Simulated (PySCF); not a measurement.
Gas-phase reaction: 2 InBr₃ + 3 H₂ = 2 InH₃ + 3 Br₂

Computed with PySCF (xtb for GFN2) and rigid-rotor harmonic-oscillator thermochemistry at 1 bar. † marks an energy on the PBE0/def2-TZVP geometry and frequencies; other levels use their own. CCSD(T) freezes the core. All species are closed-shell singlets. In: scalar-relativistic def2 core potential, no spin-orbit coupling. Br: all electrons, no relativistic terms. InH₃: computed as isolated molecules; such fragments, hydroxides, amides, oligomers or adducts are transient or little studied in the gas. CCSD(T) isn't extrapolated to the basis-set limit; its ΔH°(298 K) is 1047.3 kJ in def2-SVP and 1023.2 kJ in def2-TZVPP. The harmonic model lacks anharmonicity and excited electronic states, which grow with temperature; levels with a mode under 35 cm⁻¹ are left out. Soft modes under 120 cm⁻¹ make the harmonic entropy rough for InBr₃.

ΔH° and ΔS° at 298 K: BLYP/def2-TZVP† 934 kJ, 52 J/K; CCSD(T)/def2-TZVPP† 1023 kJ, 52 J/K; GFN2-xTB 845 kJ, 38 J/K.

Question: With the heat capacities included, give log10 K (1 bar) at 500, 600, 1000, 1200, 2500 K from BLYP/def2-TZVP†, CCSD(T)/def2-TZVPP†, GFN2-xTB.

Answer: 
```json
[
 {"T (K)": "500", "BLYP/def2-TZVP†": "-95.1", "CCSD(T)/def2-TZVPP†": "-104.4", "GFN2-xTB": "-86.5"},
 {"T (K)": "600", "BLYP/def2-TZVP†": "-79.0", "CCSD(T)/def2-TZVPP†": "-86.7", "GFN2-xTB": "-71.9"},
 {"T (K)": "1000", "BLYP/def2-TZVP†": "-46.9", "CCSD(T)/def2-TZVPP†": "-51.5", "GFN2-xTB": "-42.8"},
 {"T (K)": "1200", "BLYP/def2-TZVP†": "-38.9", "CCSD(T)/def2-TZVPP†": "-42.7", "GFN2-xTB": "-35.6"},
 {"T (K)": "2500", "BLYP/def2-TZVP†": "-18.0", "CCSD(T)/def2-TZVPP†": "-19.8", "GFN2-xTB": "-16.6"}
]
```
